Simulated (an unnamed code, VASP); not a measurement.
# Cross-check of ZrGaSi (ZrGaSi in the AlB2 type) between VASP and the unnamed code

One calculation is typed for both programs; each brings its own data sets. How far apart do they land? The cell is generated by rule, not measured, and may not be a known phase. The cell is taken from a series of runs on this material, whose earlier steps may have relaxed, scaled, displaced or heated it; both programs get it as it stands.

Calculated with the unnamed code; plane waves, with VASP 6.6.1 beside it; PBE.

The structure was built from a prototype and need not be the compound's stable phase.

### Step 1. Set-up

Symmetry: P-6m2, No. 187, hexagonal system. The conventional cell has a = 4.104 Å, b = 4.104 Å, c = 3.587 Å, α = 90.00°, β = 90.00°, γ = 120.00°. Zr has 6 Ga at 2.97 Å and 6 Si at 2.97 Å nearest. Nearest to Ga lie 3 Si at 2.37 Å and 6 Zr at 2.97 Å. Nearest to Si lie 3 Ga at 2.37 Å and 6 Zr at 2.97 Å. Farther neighbours are not listed.

### Step 2. VASP: relaxation of cell and atoms, PBE

The relaxed volume is the usual yardstick between codes: in a stiff, nearly cubic crystal its relative difference is about their pressure difference at one cell divided by the bulk modulus.

Lines of VASP's logs that name or quote its potential files are left out.

File INCAR:

```
SYSTEM = ZrGaSi
PREC = Accurate
ENCUT = 500
EDIFF = 1E-07
NELM = 120
ISMEAR = 0
SIGMA = 0.1
LREAL = .FALSE.
ALGO = Normal
GGA = PE
NBANDS = 20
LASPH = .TRUE.
LORBIT = 11
LWAVE = .FALSE.
LCHARG = .FALSE.
ISIF = 3
IBRION = 2
NSW = 80
EDIFFG = -0.005
GGA_COMPAT = .FALSE.
NELMIN = 4
KPAR = 2
```

File POSCAR:

```
ZrGaSi
1.0
    4.1037980000     -0.0000030000      0.0000000000
   -2.0518960000      3.5539950000      0.0000000000
    0.0000000000      0.0000000000      3.5868430000
Zr Ga Si
1 1 1
Direct
    0.0000000000      0.0000000000      0.0000000000
    0.3333333333      0.6666666667      0.5000001394
    0.6666666667      0.3333333333      0.5000001394
```

File KPOINTS:

```
Automatic mesh
0
Gamma
9 9 8
0 0 0
```

The projector-augmented-wave data sets are Zr_sv, Ga_d and Si (PBE family, release 64).

Launch:

```console
> mpirun -np 2 vasp_std
```

Numbers of over 12 decimals in the logs are rounded to 6 here.

The log of the run:

```text
[banner, memory and clock lines left out]
running    2 mpi-ranks, on    1 nodes
 distrk:  each k-point on    1 cores,    2 groups
 distr:  one band on    1 cores,    1 groups

 POSCAR found type information on POSCAR ZrGaSi
 POSCAR found :  3 types and       3 ions
 LDA part: xc-table for (Slater+PW92), standard interpolation
 POSCAR, INCAR and KPOINTS ok, starting setup
 FFT: planning ... GRIDC
 FFT: planning ... GRID_SOFT
 FFT: planning ... GRID
 WAVECAR not read
 entering main loop
       N       E                     dE             d eps       ncg     rms          rms(c)
DAV:   1     0.243479360352E+03    0.24348E+03   -0.14131E+04  2456   0.201E+03
DAV:   2     0.370200472339E+01   -0.23978E+03   -0.23169E+03  2500   0.476E+02
DAV:   3    -0.178236958831E+02   -0.21526E+02   -0.21020E+02  2824   0.120E+02
DAV:   4    -0.190653915054E+02   -0.12417E+01   -0.12280E+01  4196   0.228E+01
DAV:   5    -0.190876420081E+02   -0.22251E-01   -0.22213E-01  2884   0.281E+00    0.124E+01
DAV:   6    -0.178864558578E+02    0.12012E+01   -0.36721E+00  2720   0.113E+01    0.433E+00
DAV:   7    -0.178698731728E+02    0.16583E-01   -0.32707E-01  3940   0.445E+00    0.217E+00
DAV:   8    -0.178588232665E+02    0.11050E-01   -0.24681E-02  3040   0.115E+00    0.284E-01
DAV:   9    -0.178583882767E+02    0.43499E-03   -0.24314E-03  3424   0.429E-01    0.131E-01
DAV:  10    -0.178583806771E+02    0.75996E-05   -0.53132E-04  3156   0.190E-01    0.444E-02
DAV:  11    -0.178583625883E+02    0.18089E-04   -0.60073E-05  2964   0.576E-02    0.193E-02
DAV:  12    -0.178583624044E+02    0.18384E-06   -0.54099E-06  3644   0.181E-02    0.181E-03
DAV:  13    -0.178583625237E+02   -0.11923E-06   -0.18517E-07  2408   0.410E-03    0.798E-04
DAV:  14    -0.178583624908E+02    0.32847E-07   -0.15779E-08  1688   0.115E-03
   1 F= -.17858362E+02 E0= -.17852793E+02  d E =-.178584E+02
[...]
2 F= -.17858529E+02 E0= -.17852934E+02  d E =-.166625E-03
[...]
3 F= -.17858529E+02 E0= -.17852934E+02  d E =-.166630E-03
 curvature:  -0.50 expect dE=-0.448E-04 dE for cont linesearch -0.340E-08
 trial: gam= 0.27313 g(F)=  0.143E-45 g(S)=  0.893E-04 ort = 0.148E-05 (trialstep = 0.100E+01)
 search vector abs. value=  0.114E-03
 bond charge predicted
       N       E                     dE             d eps       ncg     rms          rms(c)
DAV:   1    -0.178591678374E+02   -0.63873E-03   -0.16789E-02  2844   0.140E+00    0.176E-01
DAV:   2    -0.178587155878E+02    0.45225E-03   -0.12776E-03  3228   0.467E-01    0.785E-02
DAV:   3    -0.178585776276E+02    0.13796E-03   -0.34881E-04  3552   0.178E-01    0.334E-02
DAV:   4    -0.178585737623E+02    0.38653E-05   -0.23548E-05  3012   0.389E-02    0.206E-02
DAV:   5    -0.178585704169E+02    0.33453E-05   -0.41690E-06  4088   0.173E-02    0.849E-03
DAV:   6    -0.178585692537E+02    0.11633E-05   -0.61806E-07  3100   0.802E-03    0.943E-04
DAV:   7    -0.178585691755E+02    0.78221E-07   -0.92559E-08  1812   0.241E-03
   4 F= -.17858569E+02 E0= -.17852976E+02  d E =-.400543E-04
 trial-energy change:   -0.000040  1 .order   -0.000040   -0.000090    0.000010
 step:   0.8994(harm=  0.8994)  dis= 0.00000  next Energy=   -17.858569 (dE=-0.403E-04)
 reached required accuracy - stopping structural energy minimisation
```

Parts of OUTCAR (step 2):

```text
ion  position               nearest neighbor table
   1  0.000  0.000  0.000-   2 2.97   3 2.97   2 2.97   3 2.97   3 2.97   2 2.97   2 2.97   3 2.97
                             2 2.97   3 2.97   2 2.97   3 2.97
   2  0.333  0.667  0.500-   3 2.37   3 2.37   3 2.37   1 2.97   1 2.97   1 2.97   1 2.97   1 2.97
                             1 2.97
   3  0.667  0.333  0.500-   2 2.37   2 2.37   2 2.37   1 2.97   1 2.97   1 2.97   1 2.97   1 2.97
                             1 2.97

  LATTYP: Found a hexagonal cell.
 ALAT       =     4.1037980000
 C/A-ratio  =     0.8740301058

 Subroutine GETGRP returns: Found 12 space group operations
 (whereof 12 operations were pure point group operations)

The static configuration has the point symmetry D_3h.

 Found     60 irreducible k-points:

   k-points           NKPTS =     60   k-points in BZ     NKDIM =     60   number of bands    NBANDS=     20

   dimension x,y,z NGX =    30 NGY =   30 NGZ =   28
   dimension x,y,z NGXF=    60 NGYF=   60 NGZF=   56

   ENCUT  =  500.0 eV  36.75 Ry    6.06 a.u.   7.48  7.48  6.54*2*pi/ulx,y,z

   NELECT =      29.0000    total number of electrons

 k-points in reciprocal lattice and weights: Automatic mesh
   0.00000000  0.00000000  0.00000000       0.002
   0.11111111 -0.00000000  0.00000000       0.009
   0.22222222  0.00000000  0.00000000       0.009
   0.33333333  0.00000000  0.00000000       0.009
   0.44444444  0.00000000  0.00000000       0.009
   0.11111111  0.11111111  0.00000000       0.009
   0.22222222  0.11111111  0.00000000       0.019
   0.33333333  0.11111111  0.00000000       0.019
   0.44444444  0.11111111  0.00000000       0.009
[...]
0.33333333  0.22222222  0.50000000       0.019
   0.33333333  0.33333333  0.50000000       0.003

 average (electrostatic) potential at core
       1 -74.9767       2 -61.4968       3 -80.5825

 E-fermi :   9.5680

 k-point     1 :       0.0000    0.0000    0.0000
  band No.  band energies     occupation
    ...
     11       6.0071      2.00000
     12       6.0071      2.00000
     13       7.4902      2.00000
     14       8.6741      2.00000
     15       8.7297      2.00000
     16      10.7611      0.00000
     17      10.7611      0.00000
     18      11.0692      0.00000
     19      11.0692      0.00000
     20      13.1871      0.00000

 k-point     2 :       0.1111   -0.0000    0.0000
  band No.  band energies     occupation
    ...
     11       5.1594      2.00000
     12       6.0091      2.00000
     13       7.4871      2.00000
     14       8.5072      2.00000
     15       9.5555      1.14118
     16      10.6244      0.00000
     17      10.7111      0.00000
     18      10.8622      0.00000
     19      11.1449      0.00000
     20      13.3958      0.00000

 k-point     3 :       0.2222    0.0000    0.0000
  band No.  band energies     occupation
    ...
     10      -1.9772      2.00000
     11       3.7623      2.00000
     12       6.0033      2.00000
     13       7.2623      2.00000
     14       8.1402      2.00000
     15       9.9152      0.00000
     16      10.5906      0.00000
     17      10.6040      0.00000
     18      11.5689      0.00000
     19      11.8636      0.00000
    ...

  Total       -0.0041725     -0.0041725     -0.0077523     -0.0000000      0.0000000     -0.0000000
  in kB       -0.1278716     -0.1278716     -0.2375770     -0.0000000      0.0000000     -0.0000000
  external PRESSURE =      -0.1644401 kB  Pullay stress =       0.0000000 kB

  energy-cutoff  :      500.00
  volume of cell :       52.28
      direct lattice vectors                 reciprocal lattice vectors
     4.097659967 -0.000002996  0.000000000     0.244041826  0.140897342  0.000000000
    -2.048826989  3.548679305 -0.000000000     0.000000206  0.281795095  0.000000000
    -0.000000000 -0.000000000  3.595276394    -0.000000000  0.000000000  0.278142732

 POSITION                                       TOTAL-FORCE (eV/Angst)
 -----------------------------------------------------------------------------------
      2.04883      3.54868     -0.00000         0.000000     -0.000000      0.000000
      0.00000      2.36579      1.79764        -0.000000      0.000000      0.000000
      2.04883      1.18289      1.79764         0.000000     -0.000000      0.000000
 -----------------------------------------------------------------------------------
    total drift:                               -0.000001      0.000000     -0.000211

  FREE ENERGIE OF THE ION-ELECTRON SYSTEM (eV)
  ---------------------------------------------------
  free  energy   TOTEN  =       -17.8585691755 eV

  energy  without entropy=      -17.8473830349  energy(sigma->0) =      -17.85297611

 reached required accuracy - stopping structural energy minimisation

 total charge
# of ion       s       p       d       tot
------------------------------------------
    1        2.125   5.953   1.695   9.774
    2        0.888   0.987  10.008  11.884
    3        0.743   0.913   0.000   1.656
--------------------------------------------------
tot          3.756   7.853  11.703  23.313

[... 3 further parts left out ...]
```

CONTCAR:

```
ZrGaSi
   1.00000000000000
     4.0976599671238487   -0.0000029962075338    0.0000000000000000
    -2.0488269886505712    3.5486793048957175   -0.0000000000000000
    -0.0000000000000000   -0.0000000000000000    3.5952763940999137
  Zr              Ga              Si
     1     1     1
Direct
     1.0000000000000000    1.0000000000000000    0.0000000000000000
     0.3333333332999970    0.6666666667000030    0.5000001394000009
     0.6666666667000030    0.3333333332999970    0.5000001394000009
```

This run has no spin polarisation. Its electron count is odd, so without a moment it is a metal by construction. The run keeps the 12 symmetry operations of its start, so it cannot find a distortion of lower symmetry.

### Step 3. The unnamed code: relaxation of cell and atoms, PBE

The unnamed code runs on its PAW soft_1 files.

The same cell, functional, mesh and smearing now go to the unnamed code, which takes its cutoff from its data sets.

File input.yaml:

```yaml
crystal:
  lattice:
    - [4.1037977934, -2.8868e-06, 0.0]
    - [-2.0518963967, 3.5539945845, 0.0]
    - [0.0, 0.0, 3.586843045]
  atoms:
    - { symbol: Zr, position: [0.0, 0.0, 0.0] }
    - { symbol: Ga, position: [0.3333333333, 0.6666666667, 0.5] }
    - { symbol: Si, position: [0.6666666667, 0.3333333333, 0.5] }
kpoints:
  mp_grid: { grid: [9, 9, 8] }
hamiltonian:
  xc: pbe
  pseudopotentials: { kind: paw, paw: { folder: soft_1 } }
scf:
  occupations: { method: gaussian, width: 0.1 }
output:
  forces: true
  stress: true
  eigenvalues: true
relax:
  adjacent_minimum: "off"
  f_tol: 0.005
  max_steps: 80
  cell: { stress_tol: 0.05 }
```

Launch:

```console
> dft run input.yaml --threads 4 --pin off --max-ram 12288MiB --backend cpu --events-out ev --progress --plain --runs-dir out
```

The log of the run:

```text
Engine: dft, aarch64-unknown-linux-gnu
Pseudopotentials: kind: paw
Pseudopotential: Zr, paw, valence charge 12, recommended cutoff 420 eV (normal), soft_1/Zr.paw
Pseudopotential: Ga, paw, valence charge 13, recommended cutoff 420 eV (normal), soft_1/Ga.paw
Pseudopotential: Si, paw, valence charge 4, recommended cutoff 420 eV (normal), soft_1/Si.paw
Functional definition: PBE
  parameter kappa = 0.804
  parameter beta = 0.066725
  exchange = pbe_x(kappa = kappa, mu = beta*pi^2/3)
  correlation = pbe_c(beta = beta)
Crystal: 3 atoms, lattice volume = 52.314 Å³
Basis set: ecut = 420 eV, 1007 PW (Γ), exchange–correlation on 60×60×48 points (8 copies of the dense FFT grid, shifted against one another)
Bands: 19, of which v1, the nominal top of the filled ones, is band 15 counted from 1 (14 counted from 0)
Symmetry: 12 space group operations
Space group: P-6m2 (ITA 187), of the structure as read, at distance tolerance 3.7e-5 Å
k-points: 60 of 648 (time reversal used)
Non-local potential: Zr, projectors of the file, l = 0: 3, l = 1: 2, l = 2: 2, l = 3: 1
Non-local potential: Ga, projectors of the file, l = 0: 2, l = 1: 2, l = 2: 3, l = 3: 1
Non-local potential: Si, projectors of the file, l = 0: 2, l = 1: 2, l = 2: 1
PAW form: soft (Blöchl's): semilocal exchange-correlation on the pseudo side does not see the compensation charge
PAW one-centre angular grid: Zr, 590 points (default); XC on 64 Gauss nodes
PAW one-centre angular grid: Ga, 590 points (default); XC on 64 Gauss nodes
PAW one-centre angular grid: Si, 110 points (default); XC on 64 Gauss nodes
Initial density: superposition of atomic densities (chi_scale 0.1, normalization cell, long waves kept (reshape's long-wave potential 0.00 eV rms))
Initial wavefunctions: pseudopotential atomic-orbital guess
Functional: x = pbe(κ = 0.804, μ = 0.219515), c = pbe(β = 0.066725)
SCF iter   1: F=—  HF=-8604.007259 eV  |F-HF|=—  |Δ(HF+E_count)|=         —  Δρ=3.84e-2  dr2=9.66e-1  ethr=3.10e-3  ⟨swp⟩=5.5  Hψ=5976  notcnv=0
preconditioner: auto → none  [metal: Δε(μ)=0.040 eV  Ē_g=10.523 eV  σ=0.100 eV  W_gap=0.22  n_scr=8 (ndim 8)  ℏωp=23.5 eV  f_vac=0.000  D(μ)=2.08/eV (n_scr^D=20)  sad-step TF]
SCF iter   2: F=—  HF=-8603.749347 eV  |F-HF|=—  |Δ(HF+E_count)|=   2.58e-1  Δρ=2.30e-2  dr2=2.29e-1  ethr=3.10e-3  ⟨swp⟩=2.0  Hψ=2505  notcnv=0  defer=12
SCF iter   3: F=—  HF=-8603.696966 eV  |F-HF|=—  |Δ(HF+E_count)|=   5.24e-2  Δρ=8.31e-3  dr2=2.07e-2  ethr=7.90e-4  ⟨swp⟩=2.0  Hψ=2015  notcnv=0  defer=12
SCF iter   4: F=—  HF=-8603.707747 eV  |F-HF|=—  |Δ(HF+E_count)|=   1.08e-2  Δρ=2.83e-3  dr2=1.30e-3  ethr=7.15e-5  ⟨swp⟩=2.0  Hψ=1967  notcnv=0  defer=12
SCF iter   5: F=—  HF=-8603.710202 eV  |F-HF|=—  |Δ(HF+E_count)|=   2.45e-3  Δρ=5.78e-4  dr2=2.78e-4  ethr=4.48e-6  ⟨swp⟩=2.0  Hψ=1763  notcnv=0  defer=12
SCF iter   6: F=—  HF=-8603.710099 eV  |F-HF|=—  |Δ(HF+E_count)|=   1.03e-4  Δρ=1.08e-4  dr2=6.66e-6  ethr=9.57e-7  ⟨swp⟩=2.0  Hψ=1477  notcnv=0  defer=12
SCF iter   7: F=—  HF=-8603.710075 eV  |F-HF|=—  |Δ(HF+E_count)|=   2.35e-5  Δρ=9.83e-6  dr2=4.96e-8  ethr=3.45e-10  ⟨swp⟩=4.6  Hψ=5914  notcnv=0
SCF iter   8: F=-8603.710075 eV  HF=-8603.710075 eV  |F-HF|=8.91e-10  |Δ(HF+E_count)|=   8.87e-9  Δρ=1.87e-6  dr2=1.22e-9  ethr=1.71e-10  ⟨swp⟩=2.0  Hψ=3996  notcnv=0
SCF 1 converged in 8 iterations: F = -8603.710075 eV  dr2 = 1.22e-9
  greatest PAW one-centre occupation: 0.996 electrons in one spin orbital (limit 2), on the Zr atom at site 0 (counted from 0), in its partial waves of l = 0
relax step   1: F+E_penalty+E_count = -8603.71007506 eV  Δ(F+E_penalty+E_count) = +0.000e0 eV  max|allowed force component| = 1.658e-17 eV/Å  Δτ_max = 0.0000 Å  P = -0.178 GPa  Ω = 52.314 Å³  (8 SCF iters, dr2 threshold 1.00e-7 eV, accepted)
[...]
relax step   3: F+E_penalty+E_count = -8603.71029634 eV  Δ(F+E_penalty+E_count) = -4.377e-5 eV  max|allowed force component| = 1.349e-17 eV/Å  Δτ_max = 0.0000 Å  P = +0.052 GPa  Ω = 52.222 Å³  energy of the carried Pulay correction = +1.192e-5 eV  (6 SCF iters, dr2 threshold 7.32e-8 eV, accepted)
[...]
relax step   4: F+E_penalty+E_count = -8603.71029713 eV  Δ(F+E_penalty+E_count) = -7.945e-7 eV  max|allowed force component| = 4.125e-17 eV/Å  Δτ_max = 0.0000 Å  P = -0.000 GPa  Ω = 52.247 Å³  energy of the carried Pulay correction = +8.657e-6 eV  (6 SCF iters, dr2 threshold 7.13e-9 eV, accepted)
[...]
relax step   5: F+E_penalty+E_count = -8603.71028393 eV  Δ(F+E_penalty+E_count) = +1.320e-5 eV  max|allowed force component| = 3.547e-17 eV/Å  Δτ_max = 0.0000 Å  P = +0.000 GPa  Ω = 52.247 Å³  stress off target by 2.35e-5 GPa  SCF on the basis re-selected at this cell (its energy is not comparable with the rows above)  (8 SCF iters)
basis re-selected at this cell: Δ(F+E_penalty+E_count) = +1.320e-5 eV, ΔP = +0.000 GPa vs the last step (what re-selecting the basis moved, of the pressure what is left beyond the Pulay correction that the steps carried, after the strain that the cell walked since its last selection, with what the two solves' SCF thresholds leave and, on support functions, any second-order correction that the steps lacked; it is no measure of the basis error at this ecutwfc). The dense FFT grid was sized anew with the basis: this SCF ran on 30×30×25 points, the steps before it on 30×30×24, so part of this shift can come from that change (see relax.cell in the input reference). [rest of the remark cut]
SCF converged after 8 iterations
Free energy (F): -8603.710284 eV
Harris-Foulkes:  -8603.710284 eV  (|F-HF|=1.82e-12)
Internal energy: -8603.699059 eV  (E = F + TS)
E sigma→0 (E₀):  -8603.704672 eV
Entropy (-TS):   -0.011224 eV (-3.741 meV/atom)
Fermi energy:    13.426959 eV
--- Per-component energies (eV) ---
  E_band       = -84.838412
  E_kinetic    = 471.780933
  E_local      = -2016.232109  (includes V_loc(G=0)·N_el)
  E_nonlocal   = 3.804582
  E_hartree    = 1123.734505
  E_xc         = -276.765548
  E_vxc        = -289.734552  (∫ρ·V_xc dr)
  E_paw        = -5466.242419  (= ΣΔE_a)
  E_vpaw       = -501.926096  (= ΣTr[D̂ρ^β])
  E_aug_tail   = -0.000181  (compensation charges beyond the density's cutoff)
  E_ewald      = -2443.778822
  E_smearing   = -0.011224  (= −TS)
  E_closure    = -0.000000  (closes the sum)
  Σ components = -8603.710284   (vs F -8603.710284, Δ=0.00e0)
--- Forces (eV/Å), atoms counted from 1 ---
  atom   1  Zr     0.00000000     0.00000000     0.00000000
  atom   2  Ga     0.00000000     0.00000000     0.00000000
  atom   3  Si    -0.00000000     0.00000000     0.00000000
  max |Σ_I F_I| component: 5.61e-17 eV/Å
--- Stress (GPa, compression-positive) ---
        0.000023      -0.000000       0.000000
       -0.000000       0.000023       0.000000
        0.000000       0.000000      -0.000019
  P = ⅓ Tr σ = 0.0000 GPa (0.000 kbar)
--- Band table (eV; the first three rows and the last of 60) ---
  k-point 0: bands = [... 11 lower, 9.8617, 11.3471, 12.5348, 12.5904, 14.6187, 14.6187, 14.9282, 14.9282]
  k-point 1: bands = [... 11 lower, 10.0221, 10.5127, 12.5679, 13.0754, 13.3985, 13.3985, 16.4092, 16.4092]
  k-point 2: bands = [... 11 lower, 10.4938, 10.4938, 12.3821, 12.3821, 13.0738, 13.9979, 15.1957, 15.1957]
  k-point 59: bands = [... 11 lower, 8.8967, 9.6175, 10.3478, 14.2358, 15.2905, 15.3056, 15.9870, 16.2461]
--- Relaxed structure (4 steps of the walk, 4 accepted, 1 SCFs on fresh bases) ---
  F+E_penalty+E_count = -8603.71028393 eV   max|allowed force component| = 3.547e-17 eV/Å   (the final SCF, on the basis selected at the relaxed cell)
  cell:  # Å, volume = 52.2472 Å³
    - [4.097162, -2.8821074650173754e-6, 0.0]
    - [-2.048578, 3.548247, 0.0]
    - [0.0, 0.0, 3.593905]
  atoms:
    - { symbol: Zr, position: [0, 0, 0.0] }
    - { symbol: Ga, position: [0.333333, 0.666667, 0.5] }
    - { symbol: Si, position: [0.666667, 0.333333, 0.5] }
```

The job ended after 7.7 s (4 threads of Arm Neoverse V2, shared host; peak memory 0.42 GiB).

Reading the cycles: dr2 is the Hartree energy of the density residual (eV), the measure of convergence; HF is the Harris–Foulkes estimate of the energy, which meets the free energy F at convergence.

### Step 4. Comparison

Known differences besides the potentials themselves: the cutoff is 420 eV in the unnamed code and 500 eV in VASP; the unnamed code adds a Pulay correction to the stress that steers its cell, VASP none. Total energies have different zeros and are not compared.

Both answers:

```
                                         quantity  unnamed  VASP  difference
                                      volume (Å³)   52.25  52.28     -0.06 %
edge a after relaxation, in the typed setting (Å)   4.097  4.098     -0.01 %
edge c after relaxation, in the typed setting (Å)   3.594  3.595     -0.04 %
```

(Part 1 of 2 ends here.)

[Lines on the potential files, build, host, timing and source positions are cut from VASP's logs without a mark.]

[Logs are printed without paths, hosts, clocks, repeated set-up lines and the standing remarks that a program may print on its own settings, such as how far it seeks lower states.]

[Hosts, paths, dates, database ids (printed as entryN), source tags and the programs' standing remarks are cut or masked in the printed files.]

[VASP runs that did not converge can be left out without a line of their own.]
